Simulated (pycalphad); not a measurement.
CALPHAD calculation (pycalphad, COST 507 light-alloy database (1999)), 1 atm. The data set is of 1999 and partly superseded. Phase fractions are per mole of atoms.

Task: Compare equilibrium and Scheil-Gulliver solidification of Al-2.39Zn-12.18Sn (at.%).

Result: Both start at the liquidus, 602 °C. In full equilibrium the last liquid goes at 212 °C (range 390 K), and at 202 °C the alloy holds FCC_A1 + BCT_A5. With no diffusion in the solid (Scheil-Gulliver, steps of 2 K) the liquid lasts to an invariant point at 197 °C (range 405 K), where the last 0.10 of it freezes; the solid then holds FCC_A1 0.86, BCT_A5 0.12, HCP_ZN 0.01.

| last step ahead of the change, T (°C) | liquid left there | liquid composition there (at.%) | solids forming below it |
|---|---|---|---|
| 602 | 1.00 | 2.4 Zn, 12.2 Sn | FCC_A1 |
| 205 | 0.14 | 10.3 Zn, 88.4 Sn | BCT_A5 + FCC_A1 |
| 197 | 0.10 | 13.4 Zn, 85.4 Sn | BCT_A5 + FCC_A1 + HCP_ZN |
Solids once formed stay as they are in this model, so peritectic reactions do not proceed; the changes are located to one step.

FCC_A1 is fcc; HCP_ZN is hcp (Zn); BCT_A5 is bct (Sn).
